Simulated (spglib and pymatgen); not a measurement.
Space group P6/mmm (No. 191); a = 5.3799 Å, b = 5.3799 Å, c = 4.2710 Å, α = 90.00°, β = 90.00°, γ = 120.00°

| atom | site | symmetry | x | y | z |
|---|---|---|---|---|---|
| Ce | 1a | 6/mmm | 0.0000 | 0.0000 | 0.0000 |
| Ga | 3g | mmm | 0.5000 | 0.5000 | 0.5000 |
| Pd | 2c | -6m2 | 0.3333 | 0.6667 | 0.0000 |

Q: What layers does a cut along (100) meet, and what is the surface unit cell?

A: Surface mesh 4.271 Å × 5.380 Å, angle 90.0°, area 22.98 Å². The stacking repeats (up to a lateral shift) every 4.659 Å. Layers (atoms within 0.1 Å grouped), per mesh:

```csv
layer,height (Å),atoms,gap to next (Å)
1,0.00,Ce Ga,1.55
2,1.55,Pd,0.78
3,2.33,Ga2,0.78
4,3.11,Pd,1.55
```

Structure: Materials Project mp-3494, relaxed with DFT. Worked out with spglib and pymatgen to 0.01 Å.
